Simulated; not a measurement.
Input and output of a self-consistent single point for AuZn (P4mm, 2 atoms in the cell) (unnamed code).

Method of the run: PBE (plane waves, PAW; the unnamed code).

The change in words: lattice scaled by 0.98; kpoints.mp_grid.grid: 11 11 11 → 15 15 15. Reference geometry:
```
AuZn
1.0
    3.14055     0.00000     0.00000
    0.00000     3.14055     0.00000
    0.00000     0.00000     3.14055
Zn Au
1 1
Direct
  0.50000   0.50000   0.51592
  0.00000   0.00000   0.00000
```

Reference input (self-consistent single point, DFT, PBE, plane waves, default PAW files): basis.ecutwfc = 420 eV; kpoints.mp_grid.grid = 11 11 11; hamiltonian.xc = pbe; hamiltonian.pseudopotentials = {kind: paw} (the program's default PAW files); scf.occupations.method = fermi_dirac; scf.occupations.width = 0.1 eV. This run's input differs from it in these lines:

Input for the unnamed code:
```diff
@@ -2,7 +2,7 @@
   lattice:
-    - [3.14055000, 0.00000000, 0.00000000]
-    - [0.00000000, 3.14055000, 0.00000000]
-    - [0.00000000, 0.00000000, 3.14055000]
+    - [3.07773900, 0.00000000, 0.00000000]
+    - [0.00000000, 3.07773900, 0.00000000]
+    - [0.00000000, 0.00000000, 3.07773900]
   atoms:
-    - { symbol: Zn, position_ang: [1.57027500, 1.57027500, 1.62027570] }
+    - { symbol: Zn, position_ang: [1.53886950, 1.53886950, 1.58787018] }
     - { symbol: Au, position_ang: [0.00000000, 0.00000000, 0.00000000] }
@@ -11,3 +11,3 @@
 kpoints:
-  mp_grid: { grid: [11, 11, 11] }
+  mp_grid: { grid: [15, 15, 15] }
 hamiltonian:
```

Log, with long lists cut:

```
SCF iter   1: F=—  HF=-16468.639586 eV  |F-HF|=—  |Δ(HF+E_count)|=         —  Δρ=2.02e-3  dr2=1.18e-3  ethr=1.77e-3  ⟨swp⟩=5.0  Hψ=24115  notcnv=0
all-band conjugate gradients solve this SCF's bands
preconditioner: auto → none
SCF iter   2: F=—  HF=-16468.640495 eV  |F-HF|=—  |Δ(HF+E_count)|=   9.09e-4  Δρ=9.73e-4  dr2=2.11e-4  ethr=3.81e-6  ⟨swp⟩=2.2  Hψ=11519  notcnv=0
SCF iter   3: F=—  HF=-16468.640542 eV  |F-HF|=—  |Δ(HF+E_count)|=   4.66e-5  Δρ=3.95e-4  dr2=2.48e-5  ethr=6.81e-7  ⟨swp⟩=2.1  Hψ=7917  notcnv=0
SCF iter   4: F=—  HF=-16468.640537 eV  |F-HF|=—  |Δ(HF+E_count)|=   4.25e-6  Δρ=2.35e-4  dr2=1.07e-5  ethr=7.99e-8  ⟨swp⟩=2.0  Hψ=9055  notcnv=0
SCF iter   5: F=—  HF=-16468.640535 eV  |F-HF|=—  |Δ(HF+E_count)|=   2.28e-6  Δρ=7.40e-5  dr2=7.03e-7  ethr=3.44e-8  ⟨swp⟩=2.2  Hψ=8673  notcnv=0
SCF iter   6: F=-16468.640535 eV  HF=-16468.640535 eV  |F-HF|=1.87e-8  |Δ(HF+E_count)|=   5.24e-8  Δρ=1.67e-5  dr2=2.68e-8  ethr=3.23e-10  ⟨swp⟩=3.2  Hψ=24538  notcnv=0
SCF 1 converged in 6 iterations: F = -16468.640535 eV  dr2 = 2.68e-8
Free energy (F): -16468.640535 eV
Internal energy: -16468.626201 eV  (E = F + TS)
E sigma→0 (E₀):  -16468.633368 eV
Entropy (-TS):   -0.014334 eV (-7.167 meV/atom)
Fermi energy:    18.653564 eV
--- Forces (eV/Å), atoms counted from 1 ---
  atom   1  Zn     0.00000000     0.00000000    -0.26644278
  atom   2  Au     0.00000000     0.00000000     0.26641048
--- Stress (GPa, compression-positive) ---
       16.463657       0.000000       0.000000
        0.000000      16.463657       0.000000
        0.000000       0.000000      16.294279
  P = ⅓ Tr σ = 16.4072 GPa (164.072 kbar)
  The stress holds the Pulay correction. Without it, at fixed plane waves, as pw.x and ABINIT print it: P = 16.2836 GPa
```

The run converged in 6 iterations. Against the reference run the free energy rises by 61.4 meV/atom, the pressure goes from 5.82 to 16.41 GPa and the largest force goes from 0.194 to 0.266 eV/Å.

The starting cell has typed, rounded lattice constants, without a prior relaxation at this level. Its lattice was rescaled by up to half a per cent. One atom was moved a little off its site on purpose. For this run, on top of that: lattice scaled by 0.98. With a pressure of about 16 GPa the cell is away from its equilibrium volume at this level. The unnamed code's pressure includes its estimate of the finite-basis (Pulay) stress.
